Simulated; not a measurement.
Species: AlH₂, charge 0, doublet. AlH2 (SMILES [AlH2], doublet).
B3LYP-D3(BJ)/def2-TZVP minimum from the program:
```xyz
3

Al     0.0874     0.0163     0.0646
H     -0.3521    -1.4588    -0.3706
H     -0.7845     1.2463    -0.4697
```
Charge 0, spin multiplicity 2.

Total energies in hartree. UHF or UKS for unpaired electrons; spin-orbit terms are left out. Correlated methods leave the cores frozen. No relativity. Where a partner has so few electrons that a lower coupled-cluster level is exact, that level stands in. The spin of H2Al ([AlH2], doublet) was assumed, and the state is the lowest solution found for it.

```csv
species,HF/cc-pV(T+d)Z,CCSD(T)/cc-pV(T+d)Z,HF/cc-pV(Q+d)Z,CCSD(T)/cc-pV(Q+d)Z,CCSD(T)/cc-pV(5+d)Z,CCSDT(Q)/cc-pV(5+d)Z
"1: AlH2 (SMILES [AlH2], doublet)",-243.03762,-243.12596,-243.04018,-243.13194,-243.13343,-243.13395
2: Al (doublet),-241.87908,-241.93131,-241.88044,-241.93374,-241.93453,-241.93497
3: H (doublet),-0.49981,-0.49981,-0.49995,-0.49995,-0.49999,-0.49999
```

### Question
Work out the atomisation energy (electronic, to ground-state atoms) in kcal/mol: take Hartree-Fock from cc-pV(Q+d)Z, extrapolate the CCSD(T) correlation energy as X^-3 (X = 3, 4), and add CCSDT(Q) - CCSD(T) in cc-pV(5+d)Z. 1 hartree = 627.51 kcal/mol.

### Answer

Species 1: correlation (64·(-0.09176) - 27·(-0.08834))/37 = -0.09426; step -0.00052; E1 = -243.04018 + (-0.09426) + (-0.00052) = -243.13496
Species 2: correlation (64·(-0.05330) - 27·(-0.05223))/37 = -0.05408; step -0.00044; E2 = -241.88044 + (-0.05408) + (-0.00044) = -241.93496
Species 3: correlation (64·(0.00000) - 27·(0.00000))/37 = 0.00000; step +0.00000; E3 = -0.49995 + (0.00000) + (+0.00000) = -0.49995
-1·E1 +1·E2 +2·E3 = 0.20010 hartree = 125.6 kcal/mol.
